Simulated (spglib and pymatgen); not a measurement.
In(MoSe)3 in P6₃/m

Space group P6₃/m (No. 176); a = 9.751 Å, b = 9.751 Å, c = 4.516 Å, α = 90.00°, β = 90.00°, γ = 120.00°

```csv
atom,site,symmetry,x,y,z
In,2c,-6..,0.3333,0.6667,0.2500
Mo,6h,m..,0.1673,0.0189,0.2500
Se,6h,m..,0.2918,0.3311,0.2500
```

In the conventional cell, repeated periodically, the Mo atom at (0.1673, 0.0189, 0.2500) of the first cell is removed; no atom relaxes.

Question: Give the symmetry of the changed crystal and its independent sites.

Answer: Monoclinic, point group m (order 2, from 12), Pearson symbol mP13. (No energy is implied.) Sites in one of the equivalent settings:

Space group Pm (No. 6); a = 9.751 Å, b = 4.516 Å, c = 9.751 Å, α = 90.00°, β = 120.00°, γ = 90.00°

| atom | site | symmetry | x | y | z |
|---|---|---|---|---|---|
| In | 1b | m | 0.3333 | 0.5000 | 0.6667 |
| In | 1a | m | 0.6667 | 0.0000 | 0.3333 |
| Mo | 1a | m | 0.8327 | 0.0000 | 0.9811 |
| Mo | 1a | m | 0.1484 | 0.0000 | 0.1673 |
| Mo | 1b | m | 0.8516 | 0.5000 | 0.8327 |
| Mo | 1b | m | 0.9811 | 0.5000 | 0.1484 |
| Mo | 1a | m | 0.0189 | 0.0000 | 0.8516 |
| Se | 1b | m | 0.0393 | 0.5000 | 0.7082 |
| Se | 1a | m | 0.9607 | 0.0000 | 0.2918 |
| Se | 1a | m | 0.3311 | 0.0000 | 0.0393 |
| Se | 1b | m | 0.6689 | 0.5000 | 0.9607 |
| Se | 1b | m | 0.2918 | 0.5000 | 0.3311 |
| Se | 1a | m | 0.7082 | 0.0000 | 0.6689 |

Coordinates from mp-1104518 of the Materials Project (computed, not measured). Worked out with spglib and pymatgen to 0.01 Å.
